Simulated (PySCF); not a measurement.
Gas-phase reaction: 4 SiF3NH2 → Si(NH2)4 + 3 SiF4

Method: PySCF energies (xtb for GFN2) plus ideal-gas RRHO corrections (1 bar). † marks an energy on the PBE0/def2-TZVP geometry and frequencies; other levels use their own. All species are closed-shell singlets. SiF3NH2, Si(NH2)4: computed as isolated molecules; such fragments, hydroxides, amides, oligomers or adducts are transient or little studied in the gas.

```json
[
 {"level": "BLYP/def2-TZVP†", "ΔH°(298 K), kJ": "[?]"},
 {"level": "GFN2-xTB", "ΔH°(298 K), kJ": "[?]"},
 {"level": "r2SCAN/def2-TZVP†", "ΔH°(298 K), kJ": "57"},
 {"level": "ωB97M-V/def2-TZVP†", "ΔH°(298 K), kJ": "60"},
 {"level": "ωB97X-V/def2-TZVP†", "ΔH°(298 K), kJ": "61"}
]
```

Question: Fill in the missing entries.

Answer: 
- BLYP/def2-TZVP†, ΔH°(298 K), kJ: 63
- GFN2-xTB, ΔH°(298 K), kJ: 103
